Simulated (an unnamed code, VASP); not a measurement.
# Cross-check of TaSeO (2H-TaOSe, 1 layer) between VASP and the unnamed code

Aim: how closely do two programs agree when they are given the same cell, functional and k mesh? Of the first pair: The structure shown is the start of the unnamed-code relaxation below; VASP solves that cell, so the two are compared at the walk's first step.

Program: the unnamed code. Level of theory: plane waves, with VASP 6.6.1 beside it; PBE. Results are calculated unless marked as measured.

### 1. The structure

The cell holds 3 atoms: 1 Se, 1 Ta and 1 O. Its edges and angles: a = 3.247 Å, b = 3.247 Å, c = 20.182 Å, α = 90.0°, β = 90.0°, γ = 120.0°. Vacuum lies along c.

### 2. The unnamed code: relaxation, PBE

The unnamed code runs on its default PAW (the set named soft_2) files.

The two programs are compared at the cell with which this relaxation starts, whose forces are those of its first step.

input.yaml reads:

```yaml
crystal:
  lattice:
    - [3.24706, 0.0, 0.0]
    - [-1.62353, 2.8120364476, 0.0]
    - [0.0, 0.0, 20.182286152]
  atoms:
    - { symbol: Se, position: [0.3333333333, 0.6666666667, 0.4211614054] }
    - { symbol: Ta, position: [0.0, 0.0, 0.5208514304] }
    - { symbol: O, position: [0.3333333333, 0.6666666667, 0.5788385946] }
kpoints:
  mp_grid: { grid: [12, 12, 1] }
hamiltonian:
  xc: pbe
scf:
  occupations: { method: fermi_dirac, width: 0.05 }
  convergence: { dr2_threshold: 1.0e-08 }
efield:
  axis: 3
  dipole_correction: true
  ramp_position: 0.97
  ramp_width: 0.04
relax:
  f_tol: 0.01
  cell: { fix: [c, alpha, beta] }
output:
  write_potential: true
  write_density: true
  volumetric_format: npy
```

Launch:

```console
> dft run input.yaml --threads 4 --pin off --max-ram 8192MiB --backend cpu --events-out ev --progress --plain --runs-dir out
```

Numbers of over 12 decimals in the logs are rounded to 6 here.

The program printed:

```text
Warning: relax.cell: scf.convergence.dr2_threshold = 1e-8 eV is looser than the 3e-10 eV advised for a relaxation that steers and ends on the stress (1e-10 eV for each atom of the cell: 3). What an SCF threshold leaves in a stress goes as its square root, and in the free energy as the threshold itself, and one threshold admits the most on a small cell: [figures from the program's tests cut] Set scf.convergence.dr2_threshold to 3e-10 eV or tighter. The threshold is an SCF's pass mark: one that does not reach it within its budget of iterations ends unconverged, or closes short of it on a stop that the run arms, and scf.convergence.dr2_threshold's page says what that costs each kind of run
Engine: dft, aarch64-unknown-linux-gnu
Pseudopotentials: kind: paw
Pseudopotential: Se, paw, valence charge 16, recommended cutoff 420 eV (normal), Se.paw
Pseudopotential: Ta, paw, valence charge 13, recommended cutoff 420 eV (normal), Ta.paw
Pseudopotential: O, paw, valence charge 6, recommended cutoff 420 eV (normal), O.paw
Functional definition: PBE
  parameter kappa = 0.804
  parameter beta = 0.066725
  exchange = pbe_x(kappa = kappa, mu = beta*pi^2/3)
  correlation = pbe_c(beta = beta)
Crystal: 3 atoms, lattice volume = 184.281 Å³
Basis set: ecut = 420 eV, 3643 PW (Γ), exchange–correlation on 48×48×270 points (8 copies of the dense FFT grid, shifted against one another)
Bands: 22, of which v1, the nominal top of the filled ones, is band 18 counted from 1 (17 counted from 0)
Symmetry: 6 space group operations
Space group: P3m1 (ITA 156), of the structure as read, at distance tolerance 5.7e-5 Å
k-points: 19 of 144 (time reversal used)
Non-local potential: Se, projectors of the file, l = 0: 2, l = 1: 2, l = 2: 3, l = 3: 1
Non-local potential: Ta, projectors of the file, l = 0: 3, l = 1: 2, l = 2: 2, l = 3: 1
Non-local potential: O, projectors of the file, l = 0: 2, l = 1: 2, l = 2: 1
PAW form: soft (Blöchl's): semilocal exchange-correlation on the pseudo side does not see the compensation charge
PAW one-centre angular grid: Se, 590 points (default); XC on 64 Gauss nodes
PAW one-centre angular grid: Ta, 590 points (default); XC on 64 Gauss nodes
PAW one-centre angular grid: O, 110 points (default); XC on 64 Gauss nodes
Initial density: superposition of atomic densities (neutral atoms: chi_scale 0, normalization atom), corrected by the library's trained network
Initial wavefunctions: pseudopotential atomic-orbital guess
Functional: x = pbe(κ = 0.804, μ = 0.219515), c = pbe(β = 0.066725)
SCF iter   1: F=—  HF=-15970.155645 eV  |F-HF|=—  |Δ(HF+E_count)|=         —  Δρ=6.24e-3  dr2=5.06e-1  ethr=1.77e-3  p=-0.098 e·Å  D=-9.66e-2 V/Å  ΔV_dip=1.95 eV  dr2_dipole=1.21e-1  V_vac-E_F(+/−)=6.34/4.39 eV  ⟨swp⟩=8.4  Hψ=2231  notcnv=0
efield: sawtooth ramp at fractional position 0.9700 (set: `efield.ramp_position`, or a place that a band, a saddle search or an elastic batch's reference lends), width 0.0400; the density the first Hamiltonian is built on has a dipole p = -0.098 e·Å; the dipole correction subtracts the counter field D = -9.66e-2 V/Å, which shifts the + side's vacuum level by +1.95 eV against the − side's; the planar-averaged density in the ramp window peaks in size at 1.4e-5 e/Å³
preconditioner: auto → LDOS  [metal: Δε(μ)=0.022 eV  Ē_g=9.090 eV  σ=0.050 eV  W_gap=0.11  n_scr=12 (ndim 8)  ℏωp=11.3 eV  f_vac=0.687  D(μ)=5.62/eV (n_scr^D=44)  β→1.0]
SCF iter   2: F=—  HF=-15970.126338 eV  |F-HF|=—  |Δ(HF+E_count)|=   2.93e-2  Δρ=3.61e-3  dr2=8.96e-2  ethr=1.44e-3  p=-0.073 e·Å  D=-7.18e-2 V/Å  ΔV_dip=1.45 eV  dr2_dipole=1.24e-2  V_vac-E_F(+/−)=6.43/4.98 eV  ⟨swp⟩=2.0  Hψ=647  notcnv=0
SCF iter   3: F=—  HF=-15970.119802 eV  |F-HF|=—  |Δ(HF+E_count)|=   6.54e-3  Δρ=2.61e-3  dr2=7.48e-2  ethr=2.56e-4  p=-0.076 e·Å  D=-7.50e-2 V/Å  ΔV_dip=1.51 eV  dr2_dipole=1.77e-2  V_vac-E_F(+/−)=6.33/4.81 eV  ⟨swp⟩=2.0  Hψ=613  notcnv=0
SCF iter   4: F=—  HF=-15970.114005 eV  |F-HF|=—  |Δ(HF+E_count)|=   5.80e-3  Δρ=6.88e-4  dr2=1.38e-3  ethr=2.14e-4  p=-0.063 e·Å  D=-6.18e-2 V/Å  ΔV_dip=1.25 eV  dr2_dipole=5.41e-5  V_vac-E_F(+/−)=6.27/5.02 eV  ⟨swp⟩=2.1  Hψ=559  notcnv=0
SCF iter   5: F=—  HF=-15970.114409 eV  |F-HF|=—  |Δ(HF+E_count)|=   4.05e-4  Δρ=3.21e-4  dr2=2.30e-4  ethr=3.93e-6  p=-0.062 e·Å  D=-6.13e-2 V/Å  ΔV_dip=1.24 eV  dr2_dipole=2.55e-7  V_vac-E_F(+/−)=6.23/5.00 eV  ⟨swp⟩=2.3  Hψ=594  notcnv=0
SCF iter   6: F=—  HF=-15970.114499 eV  |F-HF|=—  |Δ(HF+E_count)|=   8.99e-5  Δρ=1.36e-4  dr2=7.15e-5  ethr=6.56e-7  p=-0.062 e·Å  D=-6.10e-2 V/Å  ΔV_dip=1.23 eV  dr2_dipole=7.14e-8  V_vac-E_F(+/−)=6.23/5.00 eV  ⟨swp⟩=2.3  Hψ=594  notcnv=0
[...]
SCF iter   7: F=-15970.664376 eV  HF=-15970.664376 eV  |F-HF|=6.38e-8  |Δ(HF+E_count)|=   7.31e-8  Δρ=1.48e-6  dr2=4.28e-9  ethr=2.86e-11  p=-0.017 e·Å  D=-1.71e-2 V/Å  ΔV_dip=0.34 eV  dr2_dipole=9.21e-11  V_vac-E_F(+/−)=5.48/5.13 eV  ⟨swp⟩=9.9  Hψ=2782  notcnv=0
SCF 5 converged in 7 iterations: F = -15970.664376 eV  dr2 = 4.28e-9
relax step   5: F+E_penalty+E_count = -15970.66437617 eV  Δ(F+E_penalty+E_count) = -1.904e-4 eV  max|allowed force component| = 1.782e-3 eV/Å  Δτ_max = 0.0024 Å  P = +0.007 GPa  Ω = 180.665 Å³  energy of the carried Pulay correction = +1.675e-3 eV  fix = [c, alpha, beta]  reactions: c +0.008 GPa  (7 SCF iters, accepted)
Initial wavefunctions: pseudopotential atomic-orbital guess (no wavefunctions were taken with the density)
iter 1 solved again at ethr=3.30e-7 eV; its pass at ethr=3.10e-3 eV (dr2=1.16e-4 eV) is discarded
SCF iter   1: F=—  HF=-15970.662930 eV  |F-HF|=—  |Δ(HF+E_count)|=         —  Δρ=5.62e-5  dr2=8.73e-7  ethr=3.30e-7  p=-0.017 e·Å  D=-1.71e-2 V/Å  ΔV_dip=0.34 eV  dr2_dipole=4.02e-9  V_vac-E_F(+/−)=5.48/5.13 eV  ⟨swp⟩=4.0  Hψ=3597  notcnv=0
efield: sawtooth ramp at fractional position 0.9700 (set: `efield.ramp_position`, or a place that a band, a saddle search or an elastic batch's reference lends), width 0.0400; the density the first Hamiltonian is built on has a dipole p = -0.017 e·Å; the dipole correction subtracts the counter field D = -1.71e-2 V/Å, which shifts the + side's vacuum level by +0.34 eV against the − side's; the planar-averaged density in the ramp window peaks in size at 1.3e-6 e/Å³
preconditioner: auto → LDOS  [metal: Δε(μ)=0.053 eV  Ē_g=10.002 eV  σ=0.050 eV  W_gap=0.24  n_scr=12 (ndim 8)  ℏωp=11.4 eV  f_vac=0.702  D(μ)=4.96/eV (n_scr^D=14)  β→1.0]
SCF iter   2: F=—  HF=-15970.662885 eV  |F-HF|=—  |Δ(HF+E_count)|=   4.56e-5  Δρ=1.76e-5  dr2=3.34e-7  ethr=2.49e-9  p=-0.017 e·Å  D=-1.71e-2 V/Å  ΔV_dip=0.35 eV  dr2_dipole=3.76e-9  V_vac-E_F(+/−)=5.48/5.13 eV  ⟨swp⟩=3.5  Hψ=916  notcnv=0
SCF iter   3: F=—  HF=-15970.662885 eV  |F-HF|=—  |Δ(HF+E_count)|=   3.81e-8  Δρ=3.81e-6  dr2=3.43e-8  ethr=9.53e-10  p=-0.017 e·Å  D=-1.71e-2 V/Å  ΔV_dip=0.35 eV  dr2_dipole=3.46e-10  V_vac-E_F(+/−)=5.48/5.13 eV  ⟨swp⟩=2.0  Hψ=578  notcnv=0
SCF iter   4: F=—  HF=-15970.662885 eV  |F-HF|=—  |Δ(HF+E_count)|=   6.32e-8  Δρ=2.55e-6  dr2=1.91e-8  ethr=2.86e-11  p=-0.017 e·Å  D=-1.71e-2 V/Å  ΔV_dip=0.34 eV  dr2_dipole=2.00e-9  V_vac-E_F(+/−)=5.48/5.13 eV  ⟨swp⟩=12.8  Hψ=3225  notcnv=0
SCF iter   5: F=-15970.662885 eV  HF=-15970.662885 eV  |F-HF|=3.62e-9  |Δ(HF+E_count)|=   5.09e-9  Δρ=1.33e-6  dr2=6.11e-9  ethr=2.86e-11  p=-0.017 e·Å  D=-1.71e-2 V/Å  ΔV_dip=0.34 eV  dr2_dipole=2.37e-10  V_vac-E_F(+/−)=5.48/5.13 eV  ⟨swp⟩=7.3  Hψ=2781  notcnv=0
SCF 6 converged in 5 iterations: F = -15970.662885 eV  dr2 = 6.11e-9
relax step   6: F+E_penalty+E_count = -15970.66288489 eV  Δ(F+E_penalty+E_count) = +1.491e-3 eV  max|allowed force component| = 1.773e-3 eV/Å  Δτ_max = 0.0000 Å  P = -0.006 GPa  Ω = 180.665 Å³  fix = [c, alpha, beta]  reactions: c +0.003 GPa  stress off target by 1.12e-2 GPa on what of the cell is left free  SCF on the basis re-selected at this cell (its energy is not comparable with the rows above)  (5 SCF iters)
basis re-selected at this cell: Δ(F+E_penalty+E_count) = +1.491e-3 eV, ΔP = -0.013 GPa vs the last step (what re-selecting the basis moved, of the pressure what is left beyond the Pulay correction that the steps carried, after the strain that the cell walked since its last selection, with what the two solves' SCF thresholds leave and, on support functions, any second-order correction that the steps lacked; it is no m [...]
WARN: The output density's exchange-correlation potential varies sharply where the density is thin. Do not read a vacuum level from v_tot or v_xc, or from such a field of the output density. On a cell that repeats whose density bears no net charge and no dipole along the vacuum's axis use v_es (v_loc + v_h of the components); under efield.dipole_correction with no amplitude use v_es + v_field, which holds any externa [...]
SCF converged after 5 iterations
Free energy (F): -15970.662885 eV
Harris-Foulkes:  -15970.662885 eV  (|F-HF|=3.62e-9)
Internal energy: -15970.625941 eV  (E = F + TS)
E sigma→0 (E₀):  -15970.644413 eV
Entropy (-TS):   -0.036944 eV (-12.315 meV/atom)
Fermi energy:    -0.494931 eV
Dipole field:    D = -0.017114 V/Å  (p = -0.017087 e·Å, saw-weighted, corrected)
Work function:   Φ+ = 5.4757 eV   Φ− = 5.1303 eV
Levels:          The Fermi level and band energies are counted from a zero that moves with the ramp; work functions are not
--- Per-component energies (eV) ---
  E_band       = -950.094019
  E_kinetic    = 659.029778
  E_local      = -29232.803733  (includes V_loc(G=0)·N_el)
  E_nonlocal   = -533.868433
  E_hartree    = 14241.517520
  E_xc         = -396.544746
  E_vxc        = -396.455372  (∫ρ·V_xc dr)
  E_paw        = -10465.403171  (= ΣΔE_a)
  E_vpaw       = 70.991034  (= ΣTr[D̂ρ^β])
  E_aug_tail   = 0.002053  (compensation charges beyond the density's cutoff)
  E_efield     = 0.000146  (sawtooth field / dipole correction)
  E_vefield    = -0.027953  (∫n·V_field dr)
  E_ewald      = 9757.444644
  E_smearing   = -0.036944  (= −TS)
  E_closure    = 0.000000  (closes the sum)
  Σ components = -15970.662885   (vs F -15970.662885, Δ=0.00e0)
--- Forces (eV/Å), atoms counted from 1 ---
  atom   1  Se     0.00000000    -0.00000000    -0.00177683
  atom   2  Ta    -0.00000000    -0.00000000     0.00068057
  atom   3  O      0.00000000    -0.00000000     0.00108623
  max |Σ_I F_I| component: 1.00e-5 eV/Å
--- Stress (GPa, compression-positive) ---
       -0.011227      -0.000000       0.000000
        0.000000      -0.011227       0.000000
        0.000000       0.000000       0.003289
  P = ⅓ Tr σ = -0.0064 GPa (-0.064 kbar)
--- Band table (eV; the first three rows and the last of 19) ---
  k-point 0: bands = [... 14 lower, -3.4237, -1.1179, -1.1179, 0.7649, 2.7895, 3.0763, 3.0763, 3.1888]
  k-point 1: bands = [... 14 lower, -3.3284, -1.5184, -1.2199, 0.6918, 2.6637, 2.7739, 3.0119, 3.3758]
  k-point 2: bands = [... 14 lower, -3.1787, -2.4002, -1.4359, 0.2523, 2.3144, 2.8851, 2.9565, 3.8188]
  k-point 18: bands = [... 14 lower, -4.9600, -4.2560, -2.5494, -0.5054, 1.7912, 3.2221, 4.3919, 4.4315]
--- Relaxed structure (5 steps of the walk, 5 accepted, 1 SCFs on fresh bases) ---
  F+E_penalty+E_count = -15970.66288489 eV   max|allowed force component| = 1.773e-3 eV/Å   (the final SCF, on the basis selected at the relaxed cell)
  cell:  # Å, volume = 180.6649 Å³
    - [3.215040, 0.0, 0]
    - [-1.607520, 2.784306, 0]
    - [0, 0, 20.182286152]
  atoms:
    - { symbol: Se, position: [0.333333, 0.666667, 0.430332] }
    - { symbol: Ta, position: [-9.04774384600055e-19, -3.700743415524894e-17, 0.519970] }
    - { symbol: O, position: [0.333333, 0.666667, 0.570549] }
```

Wall time 10 s (4 threads of Arm Neoverse V2, shared host); peak memory 0.5 GiB.

In the SCF lines HF is the Harris–Foulkes energy and dr2 the Hartree energy of the density residual, in eV; the loop may stop once dr2 is under the threshold and the program's other checks hold. Hψ counts applications of the Hamiltonian.

### 3. VASP: single point, PBE, start cell, pair 1

The same cell, functional, mesh and smearing now go to VASP, with its own data sets.

Lines of VASP's logs that name or quote its potential files are left out.

INCAR reads:

```
SYSTEM = TaSeO
PREC = Accurate
ENCUT = 520
EDIFF = 1E-06
NELM = 120
ISMEAR = -1
SIGMA = 0.05
LREAL = .FALSE.
ALGO = Normal
GGA = PE
NBANDS = 17
LASPH = .TRUE.
LORBIT = 11
LWAVE = .FALSE.
LCHARG = .FALSE.
ISIF = 2
LDIPOL = .TRUE.
IDIPOL = 3
DIPOL = 0.5 0.5 0.508
LVHAR = .TRUE.
GGA_COMPAT = .FALSE.
NELMDL = -8
```

POSCAR reads:

```
TaSeO
1.0
    3.2470600000      0.0000000000      0.0000000000
   -1.6235300000      2.8120360000      0.0000000000
    0.0000000000      0.0000000000     20.1822860000
Se Ta O
1 1 1
Direct
    0.3333333926      0.6666667852      0.4211614086
    0.0000000000      0.0000000000      0.5208514536
    0.3333333926      0.6666667852      0.5788385914
```

KPOINTS reads:

```
Automatic mesh
0
Gamma
12 12 1
0 0 0
```

The projector-augmented-wave data sets are Se, Ta_pv and O (PBE family, release 64).

Launch:

```console
> mpirun -np 1 vasp_std
```

The program printed:

```text
[banner, memory and clock lines left out]
running    1 mpi-ranks, on    1 nodes
 distrk:  each k-point on    1 cores,    1 groups
 distr:  one band on    1 cores,    1 groups

 POSCAR found type information on POSCAR SeTaO
 POSCAR found :  3 types and       3 ions
 LDA part: xc-table for (Slater+PW92), standard interpolation
 POSCAR, INCAR and KPOINTS ok, starting setup
 FFT: planning ... GRIDC
 FFT: planning ... GRID_SOFT
 FFT: planning ... GRID
 WAVECAR not read
 entering main loop
       N       E                     dE             d eps       ncg     rms          rms(c)
DAV:   1     0.141886569934E+03    0.14189E+03   -0.10772E+04   790   0.103E+03
DAV:   2    -0.109110570026E+02   -0.15280E+03   -0.14999E+03   816   0.227E+02
DAV:   3    -0.271276504951E+02   -0.16217E+02   -0.16002E+02   949   0.744E+01
DAV:   4    -0.274158599461E+02   -0.28821E+00   -0.28661E+00   926   0.104E+01
DAV:   5    -0.274204354202E+02   -0.45755E-02   -0.45608E-02   915   0.108E+00
DAV:   6    -0.274205124755E+02   -0.77055E-04   -0.76846E-04   864   0.150E-01
DAV:   7    -0.274205146288E+02   -0.21533E-05   -0.21527E-05   930   0.238E-02
DAV:   8    -0.274205146965E+02   -0.67645E-07   -0.67575E-07   768   0.413E-03    0.162E+01
DAV:   9    -0.248005971038E+02    0.26199E+01   -0.19692E+01   745   0.304E+01    0.801E+00
DAV:  10    -0.242585172673E+02    0.54208E+00   -0.53118E+00   730   0.136E+01    0.489E+00
DAV:  11    -0.241418037443E+02    0.11671E+00   -0.12254E+00   773   0.741E+00    0.922E-01
DAV:  12    -0.241198891424E+02    0.21915E-01   -0.26434E-01   844   0.223E+00    0.359E-01
DAV:  13    -0.241163881696E+02    0.35010E-02   -0.33635E-02   845   0.968E-01    0.207E-01
DAV:  14    -0.241158313033E+02    0.55687E-03   -0.24876E-03   776   0.334E-01    0.785E-02
[...]
DAV:  20    -0.241157380731E+02   -0.27124E-04   -0.27255E-06   900   0.816E-03    0.337E-03
DAV:  21    -0.241157725900E+02   -0.34517E-04   -0.37436E-06   762   0.960E-03    0.164E-03
DAV:  22    -0.241157823946E+02   -0.98047E-05   -0.10441E-06   707   0.604E-03    0.151E-03
DAV:  23    -0.241157888733E+02   -0.64786E-05   -0.39786E-07   564   0.363E-03    0.405E-04
DAV:  24    -0.241157945127E+02   -0.56394E-05   -0.32723E-07   646   0.227E-03    0.549E-04
DAV:  25    -0.241157964100E+02   -0.18973E-05   -0.60393E-08   564   0.114E-03    0.163E-04
DAV:  26    -0.241157978460E+02   -0.14359E-05   -0.41405E-08   546   0.813E-04    0.106E-04
DAV:  27    -0.241157981178E+02   -0.27179E-06   -0.71589E-09   482   0.331E-04
   1 F= -.24115798E+02 E0= -.24094333E+02  d E =-.429302E-01
```

[end of part 1 of 2]

[Lines on the potential files, build, host, timing and source positions are cut from VASP's logs without a mark.]

[Logs are printed without paths, hosts, clocks, repeated set-up lines and the standing remarks that a program may print on its own settings, such as how far it seeks lower states.]

[Hosts, paths, dates, database ids (printed as entryN), source tags and the programs' standing remarks are cut or masked in the printed files.]

[VASP runs that did not converge can be left out without a line of their own.]
